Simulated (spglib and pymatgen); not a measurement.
```cif
data_Na3S6Tb3
_chemical_formula_sum 'Na3 Tb3 S6'
_space_group_name_H-M_alt 'R-3m :H'
_space_group_IT_number 166
_space_group_name_Hall '-R 3 2"'
_cell_length_a 3.98930
_cell_length_b 3.98930
_cell_length_c 19.78076
_cell_angle_alpha 90.000
_cell_angle_beta 90.000
_cell_angle_gamma 120.000
loop_
_atom_site_label
_atom_site_type_symbol
_atom_site_symmetry_multiplicity
_atom_site_Wyckoff_symbol
_atom_site_fract_x
_atom_site_fract_y
_atom_site_fract_z
_atom_site_occupancy
Na1 Na 3 b 0.00000 0.00000 0.50000 1
Tb1 Tb 3 a 0.00000 0.00000 0.00000 1
S1 S 6 c 0.00000 0.00000 0.25675 1
```

Task: Compute the powder pattern for Cu Kα radiation (λ = 1.54184 Å).

Result: Simulated powder pattern, Cu Kα, λ = 1.54184 Å (kinematic, ideal powder, no thermal factors, no anomalous dispersion; the 30 strongest lines at most, above 1 %, up to 2θ = 90°):

| 2θ (°) | I/Imax (%) | hkl |
|---|---|---|
| 13.43 | 80 | (0003) |
| 26.18 | 44 | (1 0 -1 1) |
| 27.05 | 11 | (0006) |
| 27.34 | 30 | (0 1 -1 2) |
| 31.59 | 100 | (1 0 -1 4) |
| 34.47 | 18 | (0 1 -1 5) |
| 41.27 | 18 | (1 0 -1 7) |
| 45.09 | 35 | (0 1 -1 8) |
| 45.47 | 36 | (1 1 -2 0) |
| 47.63 | 21 | (1 1 -2 3) |
| 53.23 | 6.6 | (0 2 -2 1) |
| 53.37 | 5.9 | (1 0 -1 10) |
| 53.71 | 11 | (1 1 -2 6) |
| 53.88 | 5.3 | (2 0 -2 2) |
| 55.77 | 5.9 | (0 0 0 12) |
| 56.42 | 18 | (0 2 -2 4) |
| 57.80 | 7.7 | (0 1 -1 11) |
| 58.28 | 4.3 | (2 0 -2 5) |
| 62.92 | 5.8 | (1 1 -2 9) |
| 63.08 | 5.3 | (0 2 -2 7) |
| 65.97 | 11 | (2 0 -2 8) |
| 72.55 | 5.3 | (2 1 -3 1) |
| 74.70 | 15 | (1 1 -2 12) |
| 75.27 | 15 | (2 1 -3 4) |
| 81.14 | 5.3 | (2 1 -3 7) |
| 82.95 | 5.3 | (1 0 -1 16) |
| 83.77 | 11 | (1 2 -3 8) |
| 84.05 | 5.8 | (3 0 -3 0) |
| 85.62 | 4.2 | (3 0 -3 3)+(0 3 -3 3) |
| 88.98 | 5.6 | (1 1 -2 15) |

Coordinates from mp-999126 of the Materials Project (computed, not measured). (spglib and pymatgen; tolerance 0.01 Å.)
